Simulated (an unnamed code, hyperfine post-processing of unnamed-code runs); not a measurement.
# A contact shift by hand: 25Mg in Mg3VO4

A spin-polarised calculation (DFT, PBEsol+U, plane-wave PAW, default files (PAW set soft_2), collinear spin, scalar-relativistic; the unnamed code) with all V moments parallel (S = 1.5 each) puts a spin density ρ↑ − ρ↓ of 0.04845 e/Å³, counted along the moments, at one Mg nucleus (4 V through links of 90° (8)). Take g = 2, spin-only moments and Θ = 0 K (a pure Curie law); γ/2π of 25Mg is -2.6083 MHz/T.

**Task.** Find the contact field, the hyperfine constant and the contact shift at 298 K and 380 K, supposing that the crystal is a paramagnet with these local moments at both.

1. A spin density ρ_s carries a moment density μB ρ_s, and the contact field is B_c = (2μ₀/3) μB ρ_s. For 1 e/Å³ that is 7.769 T, so B_c = 0.3764 T.

2. With H = A S·I summed over the ions, A = γB_c/(2πS) = -2.6083 × 0.3764 / 1.5 = -0.655 MHz.

3. In a field B0 the paramagnet reaches only a fraction of saturation, M/M_sat = g μB (S + 1) B0 / [3 k_B (T − Θ)]. At 298 K this is 3.7568e-03 per tesla, or 0.883 % at 2.35 T.

4. The shift is that fraction of B_c over B0, so B0 drops out: δ = 0.3764 × 3.7568e-03 × 10⁶ = 1410 ppm at 298 K.

5. At 380 K it scales by (298 − Θ)/(380 − Θ) = 0.784, to 1110 ppm.

6. The sign says that the spin at the nucleus is parallel to the V moments, as where half-filled orbitals delocalise onto the site. Over this level and the 2 others of the session's ladder with the same moment and an open gap (any hybrids aside), the field runs from 0.361 to 0.504 T. Spin flips in this cell gave a rough Θ of -185 K, not relied on, which would scale the first shift by 0.62. The flip reverses only 2 of the 6 nearest couplings; if all are alike and farther ones are small, Θ would be near -556 K, and at 298 K every shift would be 0.35 times the value at Θ = 0. Orbital and pseudocontact parts are not included.

Wall times in the study that this comes from, which may hold more runs than are used here (unnamed code, Mg3VO4, 16 atoms), all on 4 threads of Arm Neoverse V1, shared host:

| run | level | k-mesh | cutoff | runs | wall time |
| --- | --- | --- | --- | --- | --- |
| relaxation of atoms and fields at the nuclei | PBEsol+U, spin-polarised | 3×5×5 | 420 eV | 1 | 12 s |
| SCF and fields at the nuclei | PBEsol+U, spin-polarised | 3×6×6 | 420 eV | 3 | 9.1 to 19 s each |
| SCF and fields at the nuclei | LDA+U, spin-polarised | 3×6×6 | 420 eV | 1 | 15 s |
| SCF and fields at the nuclei (altered settings) | PBEsol+U, spin-polarised | 3×6×6 | 600 eV | 1 | 21 s |

[Hosts, paths, dates, database ids (printed as entryN), source tags and the programs' standing remarks are cut or masked in the printed files.]
